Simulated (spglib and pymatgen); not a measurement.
Space group P321 (No. 150); a = b = 8.3334 Å, c = 4.5355 Å, α = β = 90.00°, γ = 120.00°

```tsv
atom	site	symmetry	x	y	z
Li	3e	.2.	0.2998	0.2998	0.0000
Li	3f	.2.	0.6345	0.6345	0.5000
Ge	2d	3..	0.6667	0.3333	0.0100
Ge	1b	32.	0.0000	0.0000	0.5000
F	6g	1	0.2070	0.0973	0.2767
F	6g	1	0.2224	0.4595	0.2142
F	6g	1	0.5782	0.1271	0.2351
```

List the strongest reflections for neutron radiation (λ = 1.5401 Å).

Simulated powder pattern, neutron, λ = 1.5401 Å (kinematic, ideal powder, no thermal factors, coherent scattering alone; the 30 strongest lines at most, above 1 %, up to 2θ = 90°):

```tsv
2θ (°)	d (Å)	I/Imax (%)	hkl
21.30	4.167	39	(1 1 -2 0)
23.14	3.840	26	(0 1 -1 1)+(1 0 -1 1)
29.07	3.068	4.5	(1 1 -2 1)
31.65	2.824	5.0	(2 0 -2 1)+(0 2 -2 1)
37.34	2.406	11	(3 0 -3 0)
38.47	2.338	4.9	(1 2 -3 1)+(2 1 -3 1)
39.70	2.268	18	(0002)
42.49	2.125	100	(3 0 -3 1)+(0 3 -3 1)
45.49	1.992	5.9	(1 1 -2 2)
49.73	1.831	8.7	(3 1 -4 1)+(1 3 -4 1)
55.63	1.650	34	(3 0 -3 2)+(0 3 -3 2)
58.54	1.575	4.6	(4 1 -5 0)
60.25	1.534	16	(2 2 -4 2)
61.75	1.501	4.6	(3 1 -4 2)+(1 3 -4 2)
62.34	1.488	8.6	(4 1 -5 1)+(1 4 -5 1)
67.34	1.389	40	(3 3 -6 0)
71.23	1.322	13	(1 2 -3 3)+(2 1 -3 3)
72.25	1.306	7.0	(2 4 -6 1)+(4 2 -6 1)
73.07	1.294	14	(4 1 -5 2)+(1 4 -5 2)
73.97	1.280	34	(0 3 -3 3)+(3 0 -3 3)
79.33	1.206	6.4	(3 1 -4 3)+(1 3 -4 3)
81.11	1.184	26	(3 3 -6 2)
82.96	1.163	31	(0 6 -6 1)+(6 0 -6 1)
83.29	1.159	8.6	(0 4 -4 3)+(4 0 -4 3)
83.57	1.156	12	(5 2 -7 0)
84.27	1.148	10.0	(4 3 -7 1)+(3 4 -7 1)
85.55	1.134	7.2	(0004)
86.89	1.120	4.7	(2 5 -7 1)+(5 2 -7 1)
89.47	1.094	6.5	(1 1 -2 4)
89.83	1.091	4.7	(1 4 -5 3)+(4 1 -5 3)
```

Structure: Materials Project mp-5368, relaxed with DFT. Worked out with spglib and pymatgen to 0.01 Å.
